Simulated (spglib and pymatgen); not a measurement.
```
Ho(CoGe)2
1.0
   -1.95545     1.95545     5.01307
    1.95545    -1.95545     5.01307
    1.95545     1.95545    -5.01307
Ho Co Ge
1 2 2
Cartesian
  0.00000   0.00000   0.00000
  0.00000   1.95546   2.50653
  1.95545   0.00000   2.50653
  0.00000   0.00000   6.29251
  0.00000   0.00000   3.73363
```

### Question
Compute the reciprocal basis b1, b2, b3 (a_i·b_j = 2π δ_ij).

### Answer
rows in 1/Å:
```
0.0000  1.6066  0.6267
1.6066  0.0000  0.6267
1.6066  1.6066  0.0000
```

Zone volume 3.235 Å⁻³.

### Question
Reduce the Γ-centred 16×16×16 Monkhorst–Pack mesh by symmetry and time reversal: how many points are left?

### Answer
349 of 4096.

Coordinates from mp-4415 of the Materials Project (computed, not measured). Analysis: spglib and pymatgen, 0.01 Å.
